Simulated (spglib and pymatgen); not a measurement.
**SmSnPt: one structure**

This cell was written in a non-standard basis with a shifted origin.

```yaml
crystal:
  lattice:
    - [7.35900, 0.00000, -8.02496]
    - [7.35900, -4.60023, -8.02496]
    - [-7.35900, 0.00000, 0.00000]
  atoms:
    - { symbol: Pt, position: [0.48488, 0.47828, 0.27159] }
    - { symbol: Pt, position: [0.16544, 0.97828, 0.02689] }
    - { symbol: Pt, position: [0.48488, 0.97828, 0.84633] }
    - { symbol: Pt, position: [0.16544, 0.47828, 0.45215] }
    - { symbol: Sm, position: [0.87884, 0.47828, 0.44135] }
    - { symbol: Sm, position: [0.77148, 0.97828, 0.85713] }
    - { symbol: Sm, position: [0.77148, 0.47828, 0.83399] }
    - { symbol: Sm, position: [0.87884, 0.97828, 0.46449] }
    - { symbol: Sn, position: [0.15894, 0.97828, 0.41084] }
    - { symbol: Sn, position: [0.15894, 0.47828, 0.05520] }
    - { symbol: Sn, position: [0.49138, 0.97828, 0.24328] }
    - { symbol: Sn, position: [0.49138, 0.47828, 0.88764] }
```

### Question
Reduce this cell to its standard setting and name the space group.

### Answer
Orthorhombic, point group mmm, Pearson symbol oP12; the primitive cell holds 12 atoms. Sites, in one of the equivalent choices of origin:

Space group Pnma (No. 62); a = 7.3590 Å, b = 4.6002 Å, c = 8.0250 Å, α = β = γ = 90.00°

```json
[
 {"atom": "Sm", "site": "4c", "symmetry": ".m.", "x": "0.4884", "y": "0.2500", "z": "0.3037"},
 {"atom": "Sn", "site": "4c", "symmetry": ".m.", "x": "0.1778", "y": "0.7500", "z": "0.4162"},
 {"atom": "Pt", "site": "4c", "symmetry": ".m.", "x": "0.2126", "y": "0.2500", "z": "0.5903"}
]
```

The structure is the DFT-relaxed one (GGA, GGA+U or r2SCAN) of Materials Project entry mp-21161. By spglib and pymatgen, symprec 0.01 Å.
